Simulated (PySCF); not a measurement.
Gas-phase reaction: SiO(OH)2 + 2 Si + 2 H2 = (H2SiO)3

Computed with PySCF and rigid-rotor harmonic-oscillator thermochemistry at 1 bar. † marks an energy on the PBE0/def2-TZVP geometry and frequencies; other levels use their own. MP2 freezes the core. 6-31G* has spherical d functions here. Open shells (unrestricted): Si (multiplicity 3, electronic degeneracy 9); the rest are closed-shell singlets. Spin-orbit splitting is ignored; it lowers the true energy and changes the entropy of Si. B3LYP is the form with VWN-RPA correlation. SiO(OH)2, (H2SiO)3: computed as isolated molecules; such fragments, hydroxides, amides, oligomers or adducts are transient or little studied in the gas. MP2 isn't extrapolated to the basis-set limit; its ΔH°(298 K) is -1238.7 kJ in def2-SVP and -1292.5 kJ in def2-TZVPP. The harmonic model lacks anharmonicity and excited electronic states, which grow with temperature; levels with a mode under 35 cm⁻¹ are left out. Internal rotation in SiO(OH)2 is treated as a harmonic vibration of one conformer, which makes the entropy rough. Soft modes under 120 cm⁻¹ make the harmonic entropy rough for (H2SiO)3.

ΔH° and ΔS° at 298 K: B3LYP/6-31G* -1233 kJ, -534 J/K; HF/6-31G* -1151 kJ, -542 J/K; MP2/def2-SVP† -1239 kJ, -538 J/K; PBE/def2-TZVP† -1229 kJ, -538 J/K; PBE0/def2-SVP† -1274 kJ, -538 J/K.

Question: With the heat capacities included, give log10 K (1 bar) at 500, 600, 1000, 2000, 2500 K from B3LYP/6-31G*, HF/6-31G*, MP2/def2-SVP†, PBE/def2-TZVP†, PBE0/def2-SVP†.

Answer: 
| T (K) | B3LYP/6-31G* | HF/6-31G* | MP2/def2-SVP† | PBE/def2-TZVP† | PBE0/def2-SVP† |
|---|---|---|---|---|---|
| 500 | 100.7 | 91.7 | 101.0 | 100.1 | 104.7 |
| 600 | 79.1 | 71.5 | 79.4 | 78.5 | 82.4 |
| 1000 | 35.9 | 31.1 | 36.0 | 35.5 | 37.9 |
| 2000 | 4.0 | 1.2 | 3.9 | 3.7 | 4.8 |
| 2500 | -2.2 | -4.6 | -2.3 | -2.5 | -1.6 |
